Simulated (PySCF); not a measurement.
Gas-phase reaction: SnH₂ + 2 SnF₃ ⇌ 3 SnF₂ + H₂

Method: PySCF energies plus ideal-gas RRHO corrections (1 bar). † marks an energy on the PBE0/def2-TZVP geometry and frequencies. CCSD(T) freezes the core. Open shells (unrestricted): SnF₃ (multiplicity 2); the rest are closed-shell singlets. Sn: scalar-relativistic def2 core potential, no spin-orbit coupling. SnH₂, SnF₃: computed as isolated molecules; such fragments, hydroxides, amides, oligomers or adducts are transient or little studied in the gas. CCSD(T) isn't extrapolated to the basis-set limit.

CCSD(T)/def2-TZVPP† gives ΔH°(298 K) = -401 kJ.

Task: What do CCSD(T)/def2-SVP†, PBE0/def2-QZVP†, HF/def2-TZVP† give?

Result: CCSD(T)/def2-SVP†: -372 kJ; PBE0/def2-QZVP†: -393 kJ; HF/def2-TZVP†: -320 kJ. For scale, ΔH°(298 K) is -401 kJ at this level, -405 kJ at ωB97M-V/def2-TZVP†, and runs from -448 to -320 kJ over the 17 levels computed.
